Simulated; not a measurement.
# Optical spectrum of K3SBr (antiperovskite) (Pm-3m) with electron-hole interaction

Aim: the lowest excitons of K3SBr (antiperovskite) (Pm-3m), their binding, and the absorption edge.

Program: an electronic-structure code. Level of theory: G0W0 and the Bethe-Salpeter equation on PBEsol, plane waves, PAW. Results are calculated unless marked as measured.

### Step 1. Starting point

It takes space group Pm-3m (No. 221, cubic). Conventional cell: a = 5.796 Å, b = 5.796 Å, c = 5.796 Å, α = 90.00°, β = 90.00°, γ = 90.00°. Nearest to Br lie 12 K at 4.10 Å. Nearest to S lie 6 K at 2.90 Å. K has 2 S at 2.90 Å and 8 K at 4.10 Å and 4 Br at 4.10 Å nearest. It derives from K3SF. Farther neighbours and most contacts between anions are not listed.

The structure was relaxed with PBEsol-D3(BJ). The runs that relaxed it are not among those shown. The default PAW set here is soft_2. Its files were made with PBE.

### Step 2. The shift of the conduction bands

G0W0 replaces the xc potential by the self-energy, built once from these orbitals. Only a window of levels is corrected, while the sums run over the empty bands that the input names.

This step: G0W0 on PBEsol, plane waves, PAW.

The input, input.yaml:

```yaml
crystal:
  lattice:
    - [5.7964209567, 0.0, 0.0]
    - [0.0, 5.7964209567, 0.0]
    - [0.0, 0.0, 5.7964209567]
  atoms:
    - { symbol: Br, position: [0.0, 0.0, 0.0] }
    - { symbol: S, position: [0.5, 0.5, 0.5] }
    - { symbol: K, position: [0.5, 0.5, 0.0] }
    - { symbol: K, position: [0.5, 0.0, 0.5] }
    - { symbol: K, position: [0.0, 0.5, 0.5] }
kpoints:
  mp_grid: { grid: [2, 2, 2] }
hamiltonian:
  xc: pbesol
scf:
  occupations: { method: fixed }
gw:
  n_empty_bands: 442
  ecut_chi: 100.0
  qp_bands: [v2, c2]
  qp_kpoints: band_edges
  screening: { model: contour_deformation }
```

On the command line:

```bash
> dft run input.yaml --threads 4 --pin off --max-ram 17510MiB --backend cpu --events-out ev --progress --plain --runs-dir out
```

Numbers of over 12 decimals in the logs are rounded to 6 here.

Output:

```text
Engine: dft, aarch64-unknown-linux-gnu
Pseudopotentials: kind: paw
Pseudopotential: Br, paw, valence charge 7, recommended cutoff 420 eV (normal), Br.paw
Pseudopotential: S, paw, valence charge 6, recommended cutoff 420 eV (normal), S.paw
Pseudopotential: K, paw, valence charge 9, recommended cutoff 420 eV (normal), K.paw
Functional definition: PBEsol
  exchange = pbesol_x
  correlation = pbesol_c
Crystal: 5 atoms, lattice volume = 194.751 Å³
Basis set: ecut = 420 eV, 3791 PW (Γ)
Bands: 25, of which v1, the nominal top of the filled ones, is band 20 counted from 1 (19 counted from 0)
Symmetry: 48 space group operations
Space group: Pm-3m (ITA 221), of the structure as read, at distance tolerance 5.8e-5 Å
k-points: 4 of 8
Non-local potential: Br, projectors of the file, l = 0: 2, l = 1: 2, l = 2: 2
Non-local potential: S, projectors of the file, l = 0: 2, l = 1: 2, l = 2: 2
Non-local potential: K, projectors of the file, l = 0: 3, l = 1: 2, l = 2: 2
PAW form: soft (Blöchl's): semilocal exchange-correlation on the pseudo side does not see the compensation charge
PAW frozen core: Br, regenerated for the run's functional, and the local potential with it (the file was generated under x = pbe(κ = 0.804, μ = 0.219515), c = pbe(β = 0.066725))
PAW frozen core: S, regenerated for the run's functional, and the local potential with it (the file was generated under x = pbe(κ = 0.804, μ = 0.219515), c = pbe(β = 0.066725))
PAW frozen core: K, regenerated for the run's functional, and the local potential with it (the file was generated under x = pbe(κ = 0.804, μ = 0.219515), c = pbe(β = 0.066725))
[...]
gw.qp_kpoints: band_edges: 4 of 4 stored k-points solved, in 1 pass; an edge of the gap read off the rows below is read off those points alone
  `?` marks the rows in doubt; gw_qp.tsv's column doubts and the gw_qp event give each row's grounds
    ik  band        ε_KS         Σx   Σc(E_QP)       V_xc       Z   E_QP_lin       E_QP  E_QP is
     0    19      2.2143   -17.9250     2.3343   -14.4722  0.7255     0.9877     1.0958  root ?
     0    20      2.2143   -17.9250     2.3343   -14.4722  0.7255     0.9877     1.0958  root ?
     0    21      3.8744    -3.2143    -3.0120    -6.6681  0.7963     4.3255     4.3163  root
     0    22      6.0242    -2.4828    -3.1518    -6.2122  0.7931     6.6200     6.6019  root
     1    19      2.0976   -17.6018     2.3299   -14.1509  0.7251     0.8666     0.9767  root ?
     1    20      2.0976   -17.6018     2.3299   -14.1509  0.7251     0.8666     0.9767  root ?
     1    21      5.3195    -3.7973    -3.0787    -7.4053  0.7815     5.8597     5.8488  root
     1    22      5.9639    -4.8532    -3.2469    -8.6923  0.7789     6.5753     6.5561  root
     2    19      1.3779   -16.9929     2.4173   -13.4702  0.7145     0.1609     0.2725  root ?
     2    20      2.0244   -17.4555     2.3260   -14.0103  0.7246     0.7948     0.9052  root ?
     2    21      5.9302    -3.3867    -3.1025    -7.0076  0.7874     6.4628     6.4486  root
     2    22      6.5118    -3.2290    -3.2948    -7.0743  0.7862     7.0781     7.0624  root
     3    19      1.2007   -16.3423     2.4228   -12.8096  0.7117    -0.0250     0.0909  root ?
     3    20      1.2007   -16.3423     2.4228   -12.8096  0.7117    -0.0250     0.0909  root ?
     3    21      6.7913    -3.4583    -3.5145    -7.8656  0.7827     7.7395     7.6841  root
     3    22      6.9204    -3.8996    -3.4122    -8.0641  0.7770     7.7074     7.6728  root
[key lines of the parts left out:]
SCF converged after 6 iterations
Free energy (F): -8175.308613 eV
Fermi energy:    2.214257 eV
```

Run time: 19 s. Hardware: 4 threads of Arm Neoverse V2, shared host; peak memory 1.9 GiB.

In the SCF lines HF is the Harris–Foulkes energy and dr2 the Hartree energy of the density residual, in eV; the loop may stop once dr2 is under the threshold and the program's other checks hold. Hψ counts applications of the Hamiltonian.

Numbers from this step:

```
bands summed                                 : 462
RPA ε∞ on this mesh (eigenvalues)            : 3.106, 3.106, 3.106
plane waves in the screening matrix          : 461
q-points in the mesh                         : 8
G0W0 gap on the mesh                         : 3.220 eV
k of the valence top                         : 0, 0, 0
k of the conduction bottom                   : 0, 0, 0
starting gap on the mesh                     : 1.660 eV
Z at the valence top                         : 0.7255
Z at the conduction bottom                   : 0.7963
least direct G0W0 gap on the computed points : 3.220 eV
```

The gap on the mesh goes from 1.66 eV to 3.22 eV, a correction of +1.56 eV. The program marks an edge row as in doubt. Between the two edge states, bare exchange in place of the xc potential would open the gap by 6.91 eV, and correlation takes back 5.35 eV.

The least gap on the mesh changes by +1.560 eV; this is taken as a rigid shift (scissors) of the empty bands in the next step.

### Step 3. The Bethe-Salpeter equation

Light makes an electron and a hole together. The Bethe-Salpeter equation adds their screened attraction and their exchange, in a window of bands around the gap. The screening is rebuilt for this mesh, statically, with 316 empty bands and 150 eV, which need not match the G0W0 run that gave the shift.

This step: Bethe-Salpeter equation with static RPA screening on PBEsol, plane waves, PAW.

input.yaml, the sections that differ from step 2:

```yaml
kpoints:
  mp_grid: { grid: [4, 4, 4] }
gw:
  n_empty_bands: 316
  ecut_chi: 150
  qp_bands: [v1, c1]
  qp_kpoints: []
  bse:
    transition_bands: [v6, c5]
    qp_source: scissors
    spin: both
    broadening: 0.1
    e_max: 8
    de: 0.05
    n_excitons: 12
    scissors: 1.56
# crystal, hamiltonian, scf: as in step 2
```

Output:

```text
[...]
Crystal: 5 atoms, lattice volume = 194.751 Å³
Basis set: ecut = 420 eV, 3791 PW (Γ)
Bands: 25, of which v1, the nominal top of the filled ones, is band 20 counted from 1 (19 counted from 0)
[... 1 set-up line left out ...]
[...]
k-points: 10 of 64
[...]
SCF iter   1: F=—  HF=-8175.411828 eV  |F-HF|=—  |Δ(HF+E_count)|=         —  Δρ=2.43e-3  dr2=2.45e-2  ethr=1.77e-3  ⟨swp⟩=5.1  Hψ=1038  notcnv=0  defer=24
[...]
SCF iter   6: F=-8175.403443 eV  HF=-8175.403442 eV  |F-HF|=1.74e-7  |Δ(HF+E_count)|=   2.37e-6  Δρ=5.33e-6  dr2=6.72e-8  ethr=2.50e-10  ⟨swp⟩=8.3  Hψ=1346  notcnv=0
SCF 1 converged in 6 iterations: F = -8175.403443 eV  dr2 = 6.72e-8
[...]
NSCF: frozen V_eff on 10 k-points
G₀W₀ screening: q 1/10
[... further progress lines ...]
BSE kernel: spin channel 1/2
BSE solve: spin channel 1/2
BSE kernel: spin channel 2/2
BSE solve: spin channel 2/2
SCF converged after 6 iterations
Free energy (F): -8175.403443 eV
[...]
Internal energy: -8175.403443 eV  (E = F + TS)
E sigma→0 (E₀):  -8175.403443 eV
Fermi energy:    2.169898 eV
[...]
--- Band table (eV; the first three rows and the last of 10) ---
  k-point 0: bands = [... 16 lower, 0.1811, 2.1699, 2.1699, 2.1699, 3.8664, 6.0159, 6.0159, 6.8288, ... 1 higher]
  k-point 1: bands = [... 16 lower, 0.1783, 1.6820, 2.1106, 2.1106, 4.4451, 6.2324, 6.3236, 6.9988, ... 1 higher]
  k-point 2: bands = [... 16 lower, 0.1756, 1.2796, 2.0542, 2.0542, 5.3082, 5.9545, 6.7889, 7.2489, ... 1 higher]
  k-point 9: bands = [... 16 lower, 0.0709, 1.1608, 1.1608, 1.1608, 6.7910, 6.9116, 6.9116, 6.9116, ... 1 higher]
--- G₀W₀: static screening alone, 64 q-points, 316 empty bands' worth ---
[...]
no quasiparticle row is asked (gw.qp_kpoints: []): no self-energy is formed
--- BSE, the full Hamiltonian: transition bands 15..25 (1-based), QP source scissors Δ = 1.5600 eV, η = 0.1000 eV ---
  direct gap over the transition bands E_g = 3.2565 eV
  independent-particle ε₂ (isotropic): the first peak in photon energy that reaches 0.5 of the largest value on the photon grid stands at 6.4000 eV
  singlet: D = 2094 transitions (at most N_k N_v N_c = 64·6·7), matrices of 1.48 MB by symmetry, their asymmetry as assembled 3.62e-13
    solver: dense (2094 poles)
    ε₂ (isotropic): the first peak in photon energy that reaches 0.5 of the largest value on the photon grid stands at 2.5500 eV
    lowest excitons Ω (binding E_g − Ω): Ω1 = 2.5535 eV (0.7030 eV) Ω2 = 2.5535 eV (0.7030 eV) Ω3 = 2.5535 eV (0.7030 eV)
  triplet (exchange-off; dark — its exciton energies are the physical product): D = 2094 transitions (at most N_k N_v N_c = 64·6·7), matrices of 1.48 MB by symmetry, their asymmetry as assembled 3.62e-13
    solver: dense (2094 poles)
[...]
```

It took 53 s on 4 threads; peak memory 1.4 GiB.

bse_excitons_triplet.tsv:

```text
# bse excitons: channel = triplet (dark — its exciton energies are the physical product), n_excitons = 12 (ranked ascending in energy_ev)
# transition_bands = [15, 25] (1-based inclusive; [v6, c5]), kernel dimension D = 2094 (at most N_k N_v N_c = 64 x 6 x 7), memory of the matrices that symmetry leaves = 1476960 bytes
# qp_source = scissors, shift_ev = 1.560000
# broadening_ev = 0.100000
# hamiltonian = full (excitation and de-excitation coupled)
# exchange_cutoff = none
# solver = dense
# direct_gap_ev = 3.256542
# matrix_asymmetry = 3.624970e-13
# rank	energy_ev	weight_ang2	binding_ev
1	2.526895	3.141855e0	0.729647
2	2.526895	3.141855e0	0.729647
3	2.526895	3.141855e0	0.729647
4	3.114811	1.610820e0	0.141731
5	3.114811	1.610820e0	0.141731
6	3.114811	1.610820e0	0.141731
7	3.229300	0.000000e0	0.027243
8	3.229300	0.000000e0	0.027243
9	3.229300	0.000000e0	0.027243
10	3.248951	0.000000e0	0.007591
11	3.248951	0.000000e0	0.007591
12	3.248951	0.000000e0	0.007591
```

Numbers from this step:

```yaml
rpa_eps_infinity_on_this_mesh_eigenvalues: 2.596, 2.596, 2.596
lowest_singlet_exciton: 2.554 eV
binding_of_the_lowest_state_below_the_direct_gap: 0.703 eV
first_strong_exciton_over_a_fiftieth_of_the_strongest_listed: 2.554 eV
direct_gap_of_the_transition_levels: 3.257 eV
transitions_in_the_window: 2094
lowest_triplet_exciton: 2.527 eV
triplet_binding: 0.7296 eV
```

The binding is 1.0 times the screened Coulomb term of one mesh cell (0.68 eV), so it is not shown settled.

The lowest singlet stands at 2.554 eV, 0.703 eV under the least direct gap on its mesh.

Singlet. Lines of the exciton spectrum (strongest = 100):

```
position (eV)  lines merged             label  weight, relative
        2.554             3  binding 0.703 eV               100
        3.143             3  binding 0.113 eV                54
        3.246             3  binding 0.010 eV               0.0
        3.249             3  binding 0.007 eV               0.0
```

Labels count from the least direct gap. A state built on deeper or higher bands can be bound though it lies near or above that gap.

The ε₂ has structure finer than the step of the table below, so its rows give means over 0.25 eV, whole bins alone (the curve runs from 0 to 8 eV). Peaks (eV: height): BSE xx=yy=zz 2.550: 2.33, 3.150: 1.38, 4.050: 3.87, 4.850: 2.01, 5.350: 4.50, 6.150: 2.72, 7.000: 1.32; no interaction, no local fields xx=yy=zz 3.900: 1.00, 5.800: 1.94, 7.200: 3.93, 7.700: 2.86.

Lorentzian half-width 0.1 eV; transition window only. Limits: finite bands, cutoff and mesh; no spin-orbit coupling; exciton not shown settled in the k mesh. The ε₂ by photon energy; means over each step:

```csv
photon energy (eV),BSE xx=yy=zz,"no interaction, no local fields xx=yy=zz"
0.25,0.00362,0.00124
0.50,0.00751,0.00252
0.75,0.0120,0.00389
1.00,0.0176,0.00539
1.25,0.0252,0.00710
1.50,0.0368,0.00913
1.75,0.0576,0.0117
2.00,0.106,0.0150
2.25,0.306,0.0199
2.50,1.55,0.0280
2.75,0.747,0.0462
3.00,0.706,0.125
3.25,0.819,0.447
3.50,0.383,0.201
3.75,0.830,0.458
4.00,2.73,0.601
4.25,2.48,0.486
4.50,1.68,0.522
4.75,1.61,0.589
5.00,1.61,0.434
5.25,3.19,0.692
5.50,2.64,0.865
5.75,1.69,1.64
6.00,2.14,1.60
6.25,1.97,2.00
6.50,1.12,2.17
6.75,0.813,2.49
7.00,1.15,3.24
7.25,1.04,3.54
7.50,0.759,2.44
7.75,0.406,2.50
```

### Step 4. Results

| Quantity | Value |
| --- | --- |
| direct gap of the transition levels | 3.257 eV |
| lowest singlet exciton | 2.554 eV (not shown settled in the k mesh) |
| binding of the lowest state below the direct gap | 0.703 eV (not shown settled in the k mesh) |
| first strong exciton (over a fiftieth of the strongest listed) | 2.554 eV (not shown settled in the k mesh) |
| lowest triplet exciton | 2.527 eV (not shown settled in the k mesh) |
| BSE settings | 4×4×4 mesh, bands v6 to c5, scissors 1.56 eV, screening to 150 eV, broadening 0.1 eV |
| known limits | not at the basis limit; no spin-orbit coupling; coarse k mesh |

In words: The lowest singlet lies at 2.554 eV, 0.703 eV below the direct gap of 3.257 eV and is bright. The lowest triplet lies 27 meV below the lowest singlet; electron-hole exchange lifts the singlet. Averaged over the axes and within the window, the tallest peak of ε₂ lies at 7.2 eV without the electron-hole interaction and at 5.3 eV with it (not always the same feature), and its height goes from 3.9 to 4.5; the share of the area under ε₂ that lies below the direct gap goes from 2 % (broadening alone) to 13 %. One cell of this mesh carries a screened Coulomb term of about 0.68 eV (Madelung constant of a cube times e² over ε∞ and the supercell's size), and the binding is 1.0 times that, so much of it may be the mesh's own, and it is not shown settled. Screening is static and electronic alone, with no phonons, and the spectrum holds only transitions inside the band window. The 2×2×2 mesh is coarse for this cell (its supercell is 12 Å along the shortest edge). The RPA ε∞ on it, from the PBEsol start, is 3.11; such meshes misread the long-range screening, most where the gap is narrow. The many-body steps are scalar-relativistic: spin-orbit coupling is not in them. The program marks a band-edge row as in doubt, so the gap is less sure than its digits.

[Paths, hosts, dates, memory and timing lines, banners, echoed tables and standing remarks are left out of the program output.]

[Logs are printed without paths, hosts, clocks, repeated set-up lines and the standing remarks that a program may print on its own settings, such as how far it seeks lower states.]

[Runs of the session that timed out or met a known fault of the program may be left out.]

[Cells called generated may have been cut or substituted from an entry of the Crystallography Open Database or the Materials Project.]

[Hosts, paths, dates, database ids (printed as entryN), source tags and the programs' standing remarks are cut or masked in the printed files.]
